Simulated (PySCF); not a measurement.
Gas-phase reaction: 3 C4H8 (trans-2-butene) + 2 H2 → 4 C3H7 (i-propyl)

Method: PySCF energies plus ideal-gas RRHO corrections (1 bar). The comparison is the NASA 1993 polynomial table, which mixes measured and estimated data. † marks an energy on the PBE0/def2-TZVP geometry and frequencies. Open shells (unrestricted): C3H7 (i-propyl) (multiplicity 2); the rest are closed-shell singlets. B3LYP is the form with VWN-RPA correlation. The table's entry may be an old estimate for C4H8 (trans-2-butene), C3H7 (i-propyl) (not checked at source).

```tsv
level	ΔH°(298 K), kJ
table	406.2
B3LYP/def2-TZVP†	?
HF/def2-TZVP†	?
PBE0/def2-QZVP†	?
PBE0/def2-SVP†	285.5
r2SCAN/def2-TZVP†	283.7
```

Q: Complete the blanks.

A: 
- B3LYP/def2-TZVP†, ΔH°(298 K), kJ: 342.6
- HF/def2-TZVP†, ΔH°(298 K), kJ: 158.2
- PBE0/def2-QZVP†, ΔH°(298 K), kJ: 301.4
